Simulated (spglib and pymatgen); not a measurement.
Space group Cmmm (No. 65); a = 4.546 Å, b = 13.980 Å, c = 4.551 Å, α = 90.00°, β = 90.00°, γ = 90.00°

```json
[
 {"atom": "Lu", "site": "4j", "symmetry": "m2m", "x": "0.5000", "y": "0.3445", "z": "0.5000"},
 {"atom": "In", "site": "4i", "symmetry": "m2m", "x": "0.0000", "y": "0.3241", "z": "0.0000"},
 {"atom": "In", "site": "2c", "symmetry": "mmm", "x": "0.0000", "y": "0.5000", "z": "0.5000"},
 {"atom": "In", "site": "2a", "symmetry": "mmm", "x": "0.0000", "y": "0.0000", "z": "0.0000"}
]
```

**Question.** How many optical modes are there at Γ, of which symmetry, and which show in IR and Raman spectra?

**Answer.** Point group mmm, 6 atoms in the primitive cell, 18 modes. Γ = 2Ag + 2B1g + 2B3g + 4B1u + 4B2u + 4B3u. Acoustic: B1u + B2u + B3u. IR active: 3B1u + 3B2u + 3B3u. Raman active: 2Ag + 2B1g + 2B3g. Silent: none. (Labels as in phonopy's character tables, standard setting.)

**Question.** Can this crystal be polar, piezoelectric or chiral, and how many independent tensor components has it?

**Answer.** 
| Item | Result |
|---|---|
| Point group | mmm |
| Centre of inversion | yes |
| Chiral (Sohncke) group | no |
| Spontaneous polarisation | forbidden |
| Dielectric tensor | 3 independent; non-zero ε11, ε22, ε33 |
| Piezoelectric tensor | all zero |
| Elastic tensor | 9 independent; non-zero C11, C12, C13, C22, C23, C33, C44, C55, C66 |

(Cartesian frame: a along x, b in the xy plane; Voigt indices.)

The structure is the DFT-relaxed one (GGA, GGA+U or r2SCAN) of Materials Project entry mp-1206287. Analysis: spglib and pymatgen, 0.01 Å.
